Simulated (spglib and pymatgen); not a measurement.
**Li2Al in Cmcm**

```cif
data_Al4Li8
_chemical_formula_sum 'Li8 Al4'
_space_group_name_H-M_alt 'Cmcm'
_space_group_IT_number 63
_space_group_name_Hall '-C 2c 2'
_cell_length_a 4.58458
_cell_length_b 9.66648
_cell_length_c 4.43090
_cell_angle_alpha 90.000
_cell_angle_beta 90.000
_cell_angle_gamma 90.000
loop_
_atom_site_label
_atom_site_type_symbol
_atom_site_symmetry_multiplicity
_atom_site_Wyckoff_symbol
_atom_site_fract_x
_atom_site_fract_y
_atom_site_fract_z
_atom_site_occupancy
Li1 Li 4 c 0.00000 0.24139 0.75000 1
Li2 Li 4 c 0.00000 0.41014 0.25000 1
Al1 Al 4 c 0.00000 0.07498 0.25000 1
```

What layers does a cut along (110) meet, and what is the surface unit cell?

Surface mesh 4.431 Å × 5.349 Å, angle 90.0°, area 23.70 Å². The stacking repeats (up to a lateral shift) every 4.142 Å. Layers (atoms within 0.1 Å grouped), per mesh:

| layer | height (Å) | atoms | gap to next (Å) |
|---|---|---|---|
| 1 | 0.00 | Li | 0.70 |
| 2 | 0.70 | Li | 0.69 |
| 3 | 1.39 | Al | 0.62 |
| 4 | 2.01 | Al | 0.69 |
| 5 | 2.70 | Li | 0.70 |
| 6 | 3.40 | Li | 0.74 |

Structure: Materials Project mp-1210753, relaxed with DFT. Worked out with spglib and pymatgen to 0.01 Å.
